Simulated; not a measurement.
**Step by step: energy of the free C(0001) layer (cell A) over C (graphite, P6₃/mmc)**

Consider the energy of the free C(0001) layer (cell A) over C (graphite, P6₃/mmc). Reaction: 2 C (graphite) → cell A. The sign is products less reactants. The value is per atom of the right-hand side.

A: a layer of C (graphite, P6₃/mmc), 2 atoms, hexagonal cell of 2.46 Å (5.3 Å²), symmetry P6/mmm, 0.0 Å thick under 16 Å of vacuum, in-plane vectors held at the crystal's; planes from bottom to top: C2, all atoms in one plane; all atoms within 0.5 Å of the crystal's sites, so no reconstruction; spin state with PBE: run without spin.

Setting: static, neutral cells (PAW) whose structures rest at the PBE+D3(BJ) level. The program runs with its PAW set soft_1. Other levels take these structures. The lattices are those relaxed with PBE+D3(BJ), so at other levels the solids can be strained, which adds to the spread.

Total energies of the cells in eV, at zero smearing width. They compare only within one column; the weights balance every element.

```csv
cell,atoms,weight,PBE+D3(BJ),LDA
A: C(0001) layer,2,+1,-502.06343,-485.91776
C (graphite),4,−1/2,-1004.34237,-971.93286
```

PBE+D3(BJ): (-502.06343) − 1/2 × (-1004.34237) = 0.108 eV; dividing by 2 atoms gives 54 meV/atom.

LDA: (-485.91776) − 1/2 × (-971.93286) = 0.049 eV; dividing by 2 atoms gives 24 meV/atom.
